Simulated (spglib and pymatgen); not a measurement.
La3Ni in Pnma

```cif
data_La12Ni4
_chemical_formula_sum 'La12 Ni4'
_space_group_name_H-M_alt 'Pnma'
_space_group_IT_number 62
_space_group_name_Hall '-P 2ac 2n'
_cell_length_a 7.11127
_cell_length_b 10.25333
_cell_length_c 6.68228
_cell_angle_alpha 90.000
_cell_angle_beta 90.000
_cell_angle_gamma 90.000
loop_
_atom_site_label
_atom_site_type_symbol
_atom_site_symmetry_multiplicity
_atom_site_Wyckoff_symbol
_atom_site_fract_x
_atom_site_fract_y
_atom_site_fract_z
_atom_site_occupancy
La1 La 8 d 0.16282 0.06973 0.82455 1
La2 La 4 c 0.04227 0.25000 0.35529 1
Ni1 Ni 4 c 0.12109 0.75000 0.06685 1
```

Question: Do the factor-group analysis of the Γ-point phonons.

Answer: Point group mmm, 16 atoms in the primitive cell, 48 modes. Γ = 7Ag + 5B1g + 7B2g + 5B3g + 5Au + 7B1u + 5B2u + 7B3u. Acoustic: B1u + B2u + B3u. IR active: 6B1u + 4B2u + 6B3u. Raman active: 7Ag + 5B1g + 7B2g + 5B3g. Silent: 5Au. (Labels as in phonopy's character tables, standard setting.)

Coordinates from mp-1189497 of the Materials Project (computed, not measured). By spglib and pymatgen, symprec 0.01 Å.
